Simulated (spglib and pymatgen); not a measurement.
Simulated powder pattern, Cu Kα1, λ = 1.54056 Å (kinematic, ideal powder, no thermal factors, no anomalous dispersion; the 14 strongest lines at most, above 1 %, up to 2θ = 90°):

```json
[
 {"2θ (°)": "12.79", "I/Imax (%)": "21"},
 {"2θ (°)": "20.57", "I/Imax (%)": "15"},
 {"2θ (°)": "20.66", "I/Imax (%)": "13"},
 {"2θ (°)": "22.56", "I/Imax (%)": "24"},
 {"2θ (°)": "24.52", "I/Imax (%)": "19"},
 {"2θ (°)": "27.39", "I/Imax (%)": "21"},
 {"2θ (°)": "27.91", "I/Imax (%)": "12"},
 {"2θ (°)": "31.89", "I/Imax (%)": "100"},
 {"2θ (°)": "36.24", "I/Imax (%)": "28"},
 {"2θ (°)": "37.19", "I/Imax (%)": "22"},
 {"2θ (°)": "37.51", "I/Imax (%)": "19"},
 {"2θ (°)": "52.90", "I/Imax (%)": "15"},
 {"2θ (°)": "53.15", "I/Imax (%)": "13"},
 {"2θ (°)": "62.47", "I/Imax (%)": "14"}
]
```

### Question
To which candidate does the pattern belong?
A. LaSI, Pbca (No. 61), a = 7.1322 Å, b = 14.6988 Å, c = 7.4058 Å, α = β = γ = 90.00°
B. Ag3SI, R3, hexagonal axes (No. 146), a = b = 7.0057 Å, c = 8.6006 Å, α = β = 90.00°, γ = 120.00°
C. Hg3(SI)2, Imma (No. 74), a = 9.9066 Å, b = 19.1655 Å, c = 9.6620 Å, α = β = γ = 90.00°
D. Hg4GeS6, Cc (No. 9), a = 12.6088 Å, b = 7.3921 Å, c = 12.7266 Å, α = γ = 90.00°, β = 109.89°

### Answer
C, Hg3(SI)2, Imma (No. 74), a = 9.9066 Å, b = 19.1655 Å, c = 9.6620 Å, α = β = γ = 90.00°

Other candidates: LaSI, DFT-relaxed, Materials Project mp-1211464; Hg4GeS6, DFT-relaxed, Materials Project mp-1190220; Ag3SI, DFT-relaxed, Materials Project mp-22995.

Coordinates from mp-29956 of the Materials Project (computed, not measured). Worked out with spglib and pymatgen to 0.01 Å.
